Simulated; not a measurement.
This triplet is an excited state, 1.08 eV above the relaxed singlet at the level composite: frozen-core CCSD(T) with HF/cc-pVQZ and the correlation energy extrapolated as X^-3 from cc-pVTZ and cc-pVQZ, plus CCSDT(Q) minus CCSD(T) in cc-pVDZ // B3LYP-D3(BJ)/def2-TZVP.

Species: H₄Si₂, SMILES `[SiH2]=[SiH2]` (excited triplet) (charge 0, multiplicity 3).

Task: Give a relaxed geometry from B3LYP-D3(BJ)/def2-TZVP.

Result: the end point of this relaxation (outside a Z-matrix the atoms follow the SMILES, hydrogens last).
Z-matrix (Å, degrees):
```
Si
H 1 1.4847
H 1 1.4894 2 109.01
Si 1 2.3212 2 112.61 3 -130.58
H 4 1.4847 1 112.61 2 -162.77
H 4 1.4894 5 109.01 1 130.58
```
